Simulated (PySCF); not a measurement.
Gas-phase reaction: 3 CH3Si(OH)3 + C3H8 ⇌ 3 H3SiOH + 2 HCO + 4 CH2OH

Method: PySCF energies plus ideal-gas RRHO corrections (1 bar). † marks an energy on the PBE0/def2-TZVP geometry and frequencies; other levels use their own. CCSD(T) freezes the core. Open shells (unrestricted): HCO (multiplicity 2), CH2OH (multiplicity 2); the rest are closed-shell singlets. CH3Si(OH)3, H3SiOH: computed as isolated molecules; such fragments, hydroxides, amides, oligomers or adducts are transient or little studied in the gas. CCSD(T) isn't extrapolated to the basis-set limit.

| level | ΔH°(298 K), kJ |
|---|---|
| CCSD(T)/def2-SVP† | 2196 |
| HF/def2-TZVP† | ? |
| PBE/def2-SVP | ? |
| PBE0/def2-SVP† | ? |
| LDA/def2-TZVP† | 2576 |
| ωB97M-V/def2-TZVP† | 2408 |

Fill in the missing entries.


- HF/def2-TZVP†, ΔH°(298 K), kJ: 2038
- PBE/def2-SVP, ΔH°(298 K), kJ: 2173
- PBE0/def2-SVP†, ΔH°(298 K), kJ: 2243
